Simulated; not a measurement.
Output of an unnamed-code run (abridged):

```
WARN dft: RAYON_NUM_THREADS=1 ignored (pool sized by the plan → 1); use --threads N
Pseudopotentials: kind: paw
Pseudopotential: Rb, paw, valence charge 9
Pseudopotential: Mg, paw, valence charge 10
Pseudopotential: F, paw, valence charge 7
Crystal: 5 atoms, lattice volume = 65.775 Å³
Basis set: ecut = 420.4159175005146 eV, 1309 PW (Γ), exchange–correlation on 54×54×54 points (8 copies of the dense FFT grid, shifted against one another)
Bands: 25, of which v1, the nominal top of the filled ones, is band 20 counted from 1 (19 counted from 0)
Symmetry: 8 space group operations
Space group: P4mm (ITA 99), of the structure as read, at distance tolerance 4.0e-5 Å
k-points: 40 of 216 (time reversal used)
PAW frozen core: Rb, regenerated for the run's functional, and the local potential with it
PAW frozen core: Mg, regenerated for the run's functional, and the local potential with it
PAW frozen core: F, regenerated for the run's functional, and the local potential with it
Initial density: superposition of atomic densities (neutral atoms: chi_scale 0, normalization atom), corrected by the library's trained network
Initial wavefunctions: pseudopotential atomic-orbital guess
Eigensolver: davidson
Functional: x = pbesol(κ = 0.804, μ = 0.12345679012345678), c = pbesol(β = 0.046)
SCF iter   1: F=—  HF=-7538.327864 eV  |F-HF|=—  |Δ(HF+E_count)|=         —  Δρ=1.39e-2  dr2=7.84e-2  ethr=1.77e-3  ⟨swp⟩=4.8  Hψ=4279  notcnv=0  defer=104
all-band conjugate gradients solve this SCF's bands
preconditioner: auto → Resta (q_TF=auto, 2.511 Å⁻¹)
SCF iter   2: F=—  HF=-7538.303726 eV  |F-HF|=—  |Δ(HF+E_count)|=   2.41e-2  Δρ=2.32e-3  dr2=1.25e-3  ethr=1.96e-4  ⟨swp⟩=2.0  Hψ=1977  notcnv=0  defer=110
SCF iter   3: F=—  HF=-7538.303529 eV  |F-HF|=—  |Δ(HF+E_count)|=   1.96e-4  Δρ=8.77e-4  dr2=3.41e-4  ethr=3.14e-6  ⟨swp⟩=2.0  Hψ=1680  notcnv=0  defer=115
SCF iter   4: F=—  HF=-7538.303594 eV  |F-HF|=—  |Δ(HF+E_count)|=   6.44e-5  Δρ=2.07e-4  dr2=1.74e-5  ethr=8.53e-7  ⟨swp⟩=2.5  Hψ=1734  notcnv=0  defer=107
SCF iter   5: F=—  HF=-7538.303309 eV  |F-HF|=—  |Δ(HF+E_count)|=   2.85e-4  Δρ=3.73e-5  dr2=6.98e-7  ethr=4.34e-8  ⟨swp⟩=2.0  Hψ=1714  notcnv=0  defer=59
SCF iter   6: F=—  HF=-7538.303310 eV  |F-HF|=—  |Δ(HF+E_count)|=   8.62e-7  Δρ=1.99e-5  dr2=1.44e-7  ethr=2.50e-10  ⟨swp⟩=11.1  Hψ=6304  notcnv=0
SCF iter   7: F=-7538.303310 eV  HF=-7538.303310 eV  |F-HF|=1.70e-8  |Δ(HF+E_count)|=   2.26e-8  Δρ=8.41e-6  dr2=2.66e-8  ethr=2.50e-10  ⟨swp⟩=5.2  Hψ=3664  notcnv=0
SCF 1 converged in 7 iterations: F = -7538.303310 eV  dr2 = 2.66e-8
SCF converged after 7 iterations
Free energy (F): -7538.303310 eV
Harris-Foulkes:  -7538.303310 eV  (|F-HF|=1.70e-8)
Internal energy: -7538.303310 eV  (E = F + TS)
E sigma→0 (E₀):  -7538.303310 eV
Fermi energy:    3.308035 eV
--- Per-component energies (eV) ---
  E_band       = -452.505022
  E_kinetic    = 893.723608
  E_local      = -3723.000241  (includes V_loc(G=0)·N_el)
  E_nonlocal   = 492.034728
  E_hartree    = 1314.841990
  E_xc         = -397.354007
  E_vxc        = -482.432446  (∫ρ·V_xc dr)
  E_paw        = -3431.761605  (= ΣΔE_a)
  E_vpaw       = -262.523036  (= ΣTr[D̂ρ^β])
  E_aug_tail   = 0.006246  (compensation charges beyond the density's cutoff)
  E_ewald      = -2687.103891
  E_core_change = 0.309861  (= ΣΔE_core)
  E_smearing   = -0.000000  (= −TS)
  E_closure    = 0.000000  (closes the sum)
  Σ components = -7538.303310   (vs F -7538.303310, Δ=0.00e0)
--- Forces (eV/Å), atoms counted from 1 ---
  atom   1  Rb     0.00000000     0.00000000    -0.17167885
  atom   2  Mg     0.00000000     0.00000000     0.06436296
  atom   3  F      0.00000000     0.00000000     0.04435571
  atom   4  F      0.00000000     0.00000000     0.04435571
  atom   5  F     -0.00000000     0.00000000     0.01859721
  max |Σ_I F_I| component: 7.25e-6 eV/Å
--- Stress (GPa, compression-positive) ---
        1.418446       0.000000      -0.000000
        0.000000       1.418446       0.000000
       -0.000000       0.000000       1.410620
  P = ⅓ Tr σ = 1.4158 GPa (14.158 kbar)
  The stress holds the Pulay correction. Without it, at fixed plane waves, as pw.x and ABINIT print it: P = 0.8634 GPa
--- Band table (eV; the first three rows and the last of 40) ---
  k-point 0: bands = ["-67.2337", "-34.1876", "-34.1876", "-34.1875", "-18.7318", "-16.4186", "-15.9691", "-15.9674", "-2.8774", "-2.8774", "-2.8744", "1.1770", "1.1778", "1.1778", "2.6939", "2.6946", "2.6946", "3.1467", "3.1479", "3.1479", [...]
  k-point 1: bands = ["-67.2337", "-34.1890", "-34.1876", "-34.1876", "-18.6997", "-16.4190", "-15.9972", "-15.9670", "-2.8554", "-2.8304", "-2.8304", "1.1549", "1.1636", "1.1636", "2.6259", "2.6449", "2.6449", "2.8663", "3.0812", "3.0812", [...]
  k-point 2: bands = ["-67.2336", "-34.1919", "-34.1875", "-34.1875", "-18.6322", "-16.4306", "-16.0490", "-15.9629", "-2.8161", "-2.7311", "-2.7311", "1.1112", "1.1112", "1.1629", "2.3033", "2.4939", "2.5988", "2.5988", "2.9164", "2.9164", [...]
  k-point 39: bands = ["-67.2335", "-34.1932", "-34.1932", "-34.1931", "-18.4901", "-16.1250", "-16.1250", "-16.1222", "-3.3289", "-3.3269", "-3.3269", "-0.5094", "2.2345", "2.2359", "2.2969", "2.2969", "2.2981", "3.3057", "3.3080", "3.3080", [...]
```

The structure:

```
CELL_PARAMETERS angstrom
      4.03665     0.00000     0.00000
      0.00000     4.03665     0.00000
      0.00000     0.00000     4.03665
ATOMIC_POSITIONS crystal
  Rb 0.00000 0.00000 0.01239
  Mg 0.50000 0.50000 0.50000
  F  0.00000 0.50000 0.50000
  F  0.50000 0.00000 0.50000
  F  0.50000 0.50000 0.00000
```

### Question
What input produced this log?

### Answer
Other spellings and defaults could give the same log, and not every line can be read from it. The input that was run (DFT, PBEsol, plane waves, default PAW files made with PBE):

Input for the unnamed code:
```yaml
crystal:
  lattice:
    - [4.036645, 0.000000, 0.000000]
    - [0.000000, 4.036645, 0.000000]
    - [0.000000, 0.000000, 4.036645]
  atoms:
    - { symbol: Rb, position: [0.000000, 0.000000, 0.012387] }
    - { symbol: Mg, position: [0.500000, 0.500000, 0.500000] }
    - { symbol: F, position: [0.000000, 0.500000, 0.500000] }
    - { symbol: F, position: [0.500000, 0.000000, 0.500000] }
    - { symbol: F, position: [0.500000, 0.500000, 0.000000] }
basis:
  ecutwfc: 30.9 Ry
kpoints:
  mp_grid: { grid: [6, 6, 6] }
hamiltonian:
  xc: pbesol
  pseudopotentials: { kind: paw }
scf:
  occupations: { method: fixed }
output:
  forces: true
  eigenvalues: true
  stress: true
```

The starting cell comes from a database of computed structures (which also holds hypothetical and non-ambient phases and stackings), without a prior relaxation at this level. Its lattice was rescaled by up to half a per cent. One atom was moved a little off its site on purpose. The unnamed code's pressure includes its estimate of the finite-basis (Pulay) stress. Without the estimate this run gives 0.86 GPa.

The unnamed code is an electronic-structure program.
